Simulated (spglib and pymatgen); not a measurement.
Simulated powder pattern, Cu Kα, λ = 1.54184 Å (kinematic, ideal powder, no thermal factors, no anomalous dispersion; the 14 strongest lines at most, above 1 %, up to 2θ = 90°):

```
2θ (°)  I/Imax (%)
------  ----------
23.55           18
30.61           19
31.50           22
35.46           48
36.10           98
36.26           71
36.39           62
37.47           51
37.88           25
44.50          100
52.63           19
57.60           14
65.76           19
76.63           14
```

Q: To which candidate does the pattern belong?
(A) Er2Al3Ge4, Cmce (No. 64), a = 5.9976 Å, b = 14.7198 Å, c = 7.8676 Å, α = β = γ = 90.00°
(B) Er4Ge6Ir7, Im-3m (No. 229), a = b = c = 8.3124 Å, α = β = γ = 90.00°
(C) Er2Co3Ge5, C2/c (No. 15), a = 10.8993 Å, b = 11.6831 Å, c = 5.6839 Å, α = γ = 90.00°, β = 119.35°
(D) Er5Ge3C, P6₃/mcm (No. 193), a = b = 8.3656 Å, c = 6.3901 Å, α = β = 90.00°, γ = 120.00°

A: C, Er2Co3Ge5, C2/c (No. 15), a = 10.8993 Å, b = 11.6831 Å, c = 5.6839 Å, α = γ = 90.00°, β = 119.35°

Other candidates: Er5Ge3C, DFT-relaxed, Materials Project mp-1105712; Er4Ge6Ir7, DFT-relaxed, Materials Project mp-1189162; Er2Al3Ge4, DFT-relaxed, Materials Project mp-1188179.

Structure: Materials Project mp-1006352, relaxed with DFT. Worked out with spglib and pymatgen to 0.01 Å.
